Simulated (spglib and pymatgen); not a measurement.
```
CELL_PARAMETERS angstrom
     -2.97696     2.97696     4.21394
      2.97696    -2.97696     4.21394
      2.97696     2.97696    -4.21394
ATOMIC_POSITIONS crystal
  Ba 0.75000 0.25000 0.50000
  Ba 0.25000 0.75000 0.50000
  Zr 0.00000 0.00000 0.00000
  Zr 0.50000 0.50000 0.00000
  O  0.75000 0.75000 0.00000
  O  0.25000 0.25000 0.00000
  O  0.23937 0.73937 0.97874
  O  0.76063 0.26063 0.02126
  O  0.73937 0.76063 0.50000
  O  0.26063 0.23937 0.50000
```

**Question.** Give the reciprocal lattice vectors (with 2π) and the volume of the Brillouin zone.

**Answer.** rows in 1/Å:
```
0.0000  1.0553  0.7455
1.0553  0.0000  0.7455
1.0553  1.0553  0.0000
```

Zone volume 1.661 Å⁻³.

**Question.** Reduce the Γ-centred 10×10×10 Monkhorst–Pack mesh by symmetry and time reversal: how many points are left?

**Answer.** 102 of 1000.

Coordinates from mp-1019544 of the Materials Project (computed, not measured). By spglib and pymatgen, symprec 0.01 Å.
